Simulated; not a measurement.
A set of related cells and their size of the site moment on Ti.

Cell A: a sheet of composition Ti2, 2 atoms, hexagonal cell of 4.50 Å (17.5 Å²), symmetry P6/mmm, 0.0 Å thick under 16 Å of vacuum, in-plane vectors relaxed; planes from bottom to top: Ti2, all atoms in one plane; a model cell; spin state with PBE: parallel moments, net moment 5.1 μB a cell, k-point mesh 18×18×1.
```yaml
crystal:
  lattice:
    - [4.49798, 0.00000, 0.00000]
    - [-2.24899, 3.89537, 0.00000]
    - [0.00000, 0.00000, 16.00000]
  atoms:
    - { symbol: Ti, position: [0.33333, 0.66667, 0.50000] }
    - { symbol: Ti, position: [0.66667, 0.33333, 0.50000] }
```

Cell B: a sheet of composition Ti, 1 atom, square cell of 2.53 Å (6.4 Å²), symmetry P4/mmm, 0.0 Å thick under 16 Å of vacuum, in-plane vectors relaxed; planes from bottom to top: Ti; a model cell; spin state with PBE: net moment 0.7 μB a cell, k-point mesh 22×22×1.
```yaml
crystal:
  lattice:
    - [2.53468, 0.00000, 0.00000]
    - [0.00000, 2.53468, 0.00000]
    - [0.00000, 0.00000, 16.00000]
  atoms:
    - { symbol: Ti, position: [0.00000, 0.00000, 0.50000] }
```

Computed with an electronic-structure code (plane waves, PAW), the program's default PAW set, cutoff 500 eV. The structures are at rest with PBE; other levels are single points on them. Neutral cells; Fermi-Dirac smearing of at most 0.10 eV in the solids, energies taken to zero width. The lattices are those relaxed with PBE, so at other levels the solids can be strained. No search over spin orders was made beyond those shown. A dispersion term ran beside these levels; it doesn't touch the electrons. Spin density integrated in a sphere around each atom; mean over the atoms, with the range where they differ.

Values (μB):

| system | r2SCAN |
|---|---|
| A | 1.94 |
| B | 1.16 |

With r2SCAN the value of A exceeds that of B by 0.78 μB.

The program is a quantum-chemistry and plane-wave code.
